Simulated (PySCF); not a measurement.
Gas-phase reaction: 3 In(CH3)2NH2 + 4 C3H6 (cyclic) ⇌ 3 In(CH3)3.NH3 + 3 C3H4 (allene)

Energies from PySCF, thermal terms from the rigid-rotor harmonic-oscillator model, ideal gas at 1 bar. † marks an energy on the PBE0/def2-TZVP geometry and frequencies. CCSD(T) freezes the core. All species are closed-shell singlets. In: scalar-relativistic def2 core potential, no spin-orbit coupling. Adducts (In(CH3)3.NH3) have no counterpoise correction, and HF, PBE, BLYP, B3LYP and PBE0 lack dispersion. In(CH3)2NH2, In(CH3)3.NH3: computed as isolated molecules; such fragments, hydroxides, amides, oligomers or adducts are transient or little studied in the gas. CCSD(T) isn't extrapolated to the basis-set limit.

M06-2X/def2-TZVP† gives ΔH°(298 K) = 142 kJ.

Question: What do PBE0/def2-SVP†, BLYP/def2-TZVP†, CCSD(T)/def2-SVP† give?

Answer: PBE0/def2-SVP†: 176 kJ; BLYP/def2-TZVP†: 29 kJ; CCSD(T)/def2-SVP†: 88 kJ. For scale, ΔH°(298 K) is 142 kJ at this level, 103 kJ at ωB97M-V/def2-TZVP†, and runs from 29 to 180 kJ over the 14 levels computed.
